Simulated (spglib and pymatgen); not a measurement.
**Lu₂Mn₁₂P₇: a form to analyse**

An unreduced description of a crystal follows.

```cif
data_Lu2Mn12P7
_chemical_formula_sum 'Lu2 Mn12 P7'
_space_group_name_H-M_alt 'P 1'
_space_group_IT_number 1
_cell_length_a 9.48582
_cell_length_b 16.81710
_cell_length_c 3.58781
_cell_angle_alpha 77.682
_cell_angle_beta 90.000
_cell_angle_gamma 147.789
loop_
_space_group_symop_operation_xyz
  'x, y, z'
loop_
_atom_site_label
_atom_site_type_symbol
_atom_site_fract_x
_atom_site_fract_y
_atom_site_fract_z
_atom_site_occupancy
Lu1 Lu 0.41708 0.39275 0.70941 1
Lu2 Lu 0.41708 0.72609 0.87608 1
Mn1 Mn 0.75858 0.16269 0.93948 1
Mn2 Mn 0.61118 0.63239 0.96978 1
Mn3 Mn 0.93568 0.01829 0.08388 1
Mn4 Mn 0.85598 0.33579 0.26638 1
Mn5 Mn 0.44878 0.19439 0.90778 1
Mn6 Mn 0.04388 0.82119 0.28098 1
Mn7 Mn 0.89228 0.10759 0.49458 1
Mn8 Mn 0.74778 0.43829 0.16388 1
Mn9 Mn 0.25648 0.49969 0.60248 1
Mn10 Mn 0.05908 0.66029 0.44188 1
Mn11 Mn 0.36838 0.89689 0.70528 1
Mn12 Mn 0.02688 0.94559 0.65658 1
P1 P 0.71718 0.77709 0.32508 1
P2 P 0.56418 0.92419 0.17798 1
P3 P 0.25478 0.18789 0.41428 1
P4 P 0.96988 0.47699 0.62518 1
P5 P 0.41708 0.05942 0.54274 1
P6 P 0.86938 0.64019 0.96198 1
P7 P 0.12708 0.35019 0.25198 1
```

Q: Reduce this cell to its standard setting and name the space group.

A: Hexagonal, point group -6, Pearson symbol hP21; the primitive cell holds 21 atoms. Sites, in one of the equivalent choices of origin:

Space group P-6 (No. 174); a = b = 9.486 Å, c = 3.588 Å, α = β = 90.00°, γ = 120.00°

```
atom  site  symmetry       x       y       z
----  ----  --------  ------  ------  ------
Lu      1e      -6..  0.6667  0.3333  0.0000
Lu      1b      -6..  0.0000  0.0000  0.5000
Mn      3j       m..  0.2852  0.0455  0.0000
Mn      3j       m..  0.0570  0.5528  0.0000
Mn      3k       m..  0.3745  0.2675  0.5000
Mn      3k       m..  0.1984  0.4284  0.5000
P       3k       m..  0.4686  0.0842  0.5000
P       3j       m..  0.2049  0.2474  0.0000
P       1c      -6..  0.3333  0.6667  0.0000
```

Coordinates from mp-865350 of the Materials Project (computed, not measured). (spglib and pymatgen; tolerance 0.01 Å.)
